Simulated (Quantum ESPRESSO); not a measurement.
Sr(AsO$_{3}$)$_{2}$, space group P-31m (No. 162):

```
SrAs2O6
1.0
    4.87850     0.00000     0.00000
   -2.43925     4.22490     0.00000
    0.00000     0.00000     5.45107
Sr As O
1 2 6
Direct
  0.00000   0.00000   0.00000
  0.33333   0.66667   0.50000
  0.66667   0.33333   0.50000
  0.00000   0.61645   0.69060
  0.00000   0.38355   0.30940
  0.38355   0.38355   0.69060
  0.61645   0.61645   0.30940
  0.61645   0.00000   0.69060
  0.38355   0.00000   0.30940
```
The geometry is a computed Materials Project entry, not a measured one. It is Sr(AsO3)2 in P-31m; whether this form has been observed was not checked. Stability against distortions was not tested. Forces on the atoms reach 0.48 eV/Å at this level.

```tsv
site	Wyckoff letter	site symmetry
Sr	a	-3m
As	d	32
O	k	m
```

Cores are frozen. Against all-electron runs on small test molecules, this scheme's |Vzz| missed by −8 % on As, −2 to +6 % on O. Sr had no test against all-electron runs. Where η passes 0.9 the sign of Vzz means little.

Problem. Where does symmetry force the field gradient to vanish or to be axial, and what does PBE PAW (JTH datasets; density from pw.x of a modified build of Quantum ESPRESSO, gradients reconstructed from it by a script) give?

Solution. 
| site | by symmetry | Vzz (a.u.) | η_Q |
|---|---|---|---|
| Sr | axial, η = 0 (an axis of order 3 or more) | -0.785 | 0.00 |
| As | axial, η = 0 (an axis of order 3 or more) | 0.111 | 0.00 |
| O | η is free | -1.121 | 0.94 |
